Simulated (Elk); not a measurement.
# Elk run on Y₃Mg (P1, 4 atoms in the cell): self-consistent single point

Method: PBEsol, all-electron FP-LAPW, Elk's shipped species files, LAPW+lo basis run with Elk.

This input was run:

```
tasks
  0

xctype
  22

rgkmax
  8.0

gmaxvr
  14.0

nxoapwlo
  1

swidth
  0.00367493

maxscl
  100

avec
    6.6828839203    0.0000000554    0.0000000000
   -3.3414420081    5.7875472178    0.0000000000
    0.0000000000    0.0000000000   21.6775774989

atoms
  2
  'Y.in'
  3
  0.0012760000  0.0004420000  0.4982940000    0.0 0.0 0.0
  0.3359850000  0.6629580000  0.2477100000    0.0 0.0 0.0
  0.3329860000  0.6746940000  0.7518110000    0.0 0.0 0.0
  'Mg.in'
  1
  -0.0035810000  -0.0047600000  0.0021840000    0.0 0.0 0.0

ngridk
  6 6 2
```

The program printed (abridged):

```
│ Elk code version 10.2.4 │

All units are atomic (Hartree, Bohr, etc.)

│ Ground-state run starting from atomic densities │

Lattice vectors :
   6.682883920      0.5540000000E-07   0.000000000
  -3.341442008       5.787547218       0.000000000
   0.000000000       0.000000000       21.67757750

Unit cell volume      :    838.4346430
Brillouin zone volume :   0.2958491941

Muffin-tin inner radius fraction :   0.1000000000E-01

Nuclei treated as point charges

Species :    1 (Y)
 parameters loaded from : Y.in
 name : yttrium
 nuclear charge    :   -39.00000000
 electronic charge :    39.00000000
 atomic mass :    162065.4502
 muffin-tin radius :    2.600000000
 number of radial points in muffin-tin :    597
 atomic positions (lattice), magnetic fields (Cartesian) :
   1 :   0.00485700  0.00520200  0.49611000    0.00000000  0.00000000  0.00000000
   2 :   0.33956600  0.66771800  0.24552600    0.00000000  0.00000000  0.00000000
   3 :   0.33656700  0.67945400  0.74962700    0.00000000  0.00000000  0.00000000

Species :    2 (Mg)
 parameters loaded from : Mg.in
 name : magnesium
 nuclear charge    :   -12.00000000
 electronic charge :    12.00000000
 atomic mass :    44305.30462
 muffin-tin radius :    2.200000000
 number of radial points in muffin-tin :    397
 atomic positions (lattice), magnetic fields (Cartesian) :
   1 :   0.00000000  0.00000000  0.00000000    0.00000000  0.00000000  0.00000000

Total number of atoms per unit cell :    4

Spin treatment :
 spin-unpolarised

Number of Bravais lattice symmetries :   24
Number of crystal symmetries         :    1
Crystal has no inversion symmetry
Complex Hermitian eigensolver will be used

k-point grid :      6     6     2
k-point offset :    0.000000000       0.000000000       0.000000000
k-point set is reduced with full crystal symmetry group
Total number of k-points :       72

Muffin-tin radius times maximum |G+k| :    8.000000000
 using average radius
   [... lines left out ...]
Maximum |G| for potential and density :    14.00000000
 potential will be trimmed for |G| > 2 gkmax
Constant for pseudocharge density :    9
Radial integration step length :    4

G-vector grid sizes :     30    30    98
Number of G-vectors :    38839

Maximum angular momentum used for
 APW functions                      :    8
 outer part of muffin-tin           :    6
 inner part of muffin-tin           :    1

Total nuclear charge    :   -129.0000000
Total core charge       :    86.00000000
Total valence charge    :    43.00000000
Total excess charge     :    0.000000000
Total electronic charge :    129.0000000

Effective Wigner radius, rₛ :    1.157702484

Number of empty states         :   16
Total number of valence states :   38
Total number of core states    :   86

Total number of local-orbitals :   47

Exchange-correlation functional :     22     0     0
 PBEsol, Phys. Rev. Lett. 100, 136406 (2008)
 gradient requirement :    1
 generalised gradient approximation (GGA)

Smearing type :    3
 Fermi-Dirac
Smearing width :   0.3674930000E-02
Effective electronic temperature (K) :    1160.451112

Mixing type :    3
 Broyden mixing, J. Phys. A: Math. Gen. 17, L317 (1984)

Kohn-Sham potential initialised from atomic data
│ Self-consistent loop started │
│ Loop number : 1 │
 total energy                :     -10371.5820550
│ Loop number : 2 │
 total energy                :     -10369.3121008
RMS change in Kohn-Sham potential (target) :   0.5031900829     (  0.1000000000E-05)
Absolute change in total energy (target)   :    2.269954138     (  0.1000000000E-03)
│ Loop number : 3 │
 total energy                :     -10371.2963238
RMS change in Kohn-Sham potential (target) :   0.5305346903     (  0.1000000000E-05)
Absolute change in total energy (target)   :    1.416734455     (  0.1000000000E-03)
│ Loop number : 4 │
 total energy                :     -10370.8823520
RMS change in Kohn-Sham potential (target) :   0.5148532175     (  0.1000000000E-05)
Absolute change in total energy (target)   :   0.5978826499E-01 (  0.1000000000E-03)
│ Loop number : 5 │
 total energy                :     -10370.4471482
RMS change in Kohn-Sham potential (target) :   0.5077481808     (  0.1000000000E-05)
Absolute change in total energy (target)   :   0.4501508287     (  0.1000000000E-03)
   [... lines left out ...]
Absolute change in total energy (target)   :   0.1565237399E-03 (  0.1000000000E-03)
│ Loop number : 23 │
 total energy                :     -10351.2565448
RMS change in Kohn-Sham potential (target) :   0.1804916360E-05 (  0.1000000000E-05)
Absolute change in total energy (target)   :   0.2453983961E-03 (  0.1000000000E-03)
│ Loop number : 24 │
 total energy                :     -10351.2566349
RMS change in Kohn-Sham potential (target) :   0.1254804039E-05 (  0.1000000000E-05)
Absolute change in total energy (target)   :   0.2868698357E-04 (  0.1000000000E-03)
│ Loop number : 25 │
 total energy                :     -10351.2565239
RMS change in Kohn-Sham potential (target) :   0.1065818035E-05 (  0.1000000000E-05)
Absolute change in total energy (target)   :   0.1037765342E-03 (  0.1000000000E-03)
│ Loop number : 26 │
 total energy                :     -10351.2565726
RMS change in Kohn-Sham potential (target) :   0.3329823409E-06 (  0.1000000000E-05)
Absolute change in total energy (target)   :   0.2279365253E-04 (  0.1000000000E-03)
Convergence targets achieved

│ Loop number : 27 │

Energies :
 Fermi                       :     0.208583359110
 sum of eigenvalues          :     -6110.20855555
 electron kinetic            :      10670.6723644
 core electron kinetic       :      10434.0231502
 Coulomb                     :     -20682.7286311
 Coulomb potential           :     -16335.7665330
 nuclear-nuclear             :     -841.682372926
 electron-nuclear            :     -23346.3259834
 Hartree                     :      3505.27972517
 Madelung                    :     -12514.8453646
 xc potential                :     -445.114386908
 exchange                    :     -332.027220916
 correlation                 :     -7.16609006093
 electron entropic           :    -0.699037245075E-02
 total energy                :     -10351.2565681

Density of states at Fermi energy :    152.9392976
 (states/Hartree/unit cell)

Estimated indirect band gap :   0.4825344528E-02
 from k-point     37 to k-point      1
Estimated direct band gap   :   0.9106282490E-02
 at k-point     23

Charges :
 core                        :    86.00000000
 valence                     :    43.00000000
 interstitial                :    8.171554328
 muffin-tins (core leakage)
  species :    1 (Y)
   atom    1                 :    36.81826896     (  0.9018354024E-05)
   atom    2                 :    36.78981375     (  0.8994624078E-05)
   atom    3                 :    36.78096481     (  0.8986537583E-05)
  species :    2 (Mg)
   atom    1                 :    10.43939815     ( -0.4440892099E-15)
 total in muffin-tins        :    120.8284457
 total calculated charge     :    129.0061400
 total charge                :    129.0000000
 error                       :   0.6140003200E-02

│ Self-consistent loop stopped │
```

The run converged in 27 iterations. The count includes the last loop, which Elk runs after its targets are met.

The starting cell comes from a database of computed structures (which also holds hypothetical and non-ambient phases and stackings), without a prior relaxation at this level. Its atoms were displaced at random from the sites of space group no. 187. Values depend on the basis (sphere radii, cutoffs, local orbitals), which need not be converged. The log's line on a gap gives a spacing of levels on this mesh, which the program prints for metals too.

Cost on one core of a shared machine: roughly 9 min.
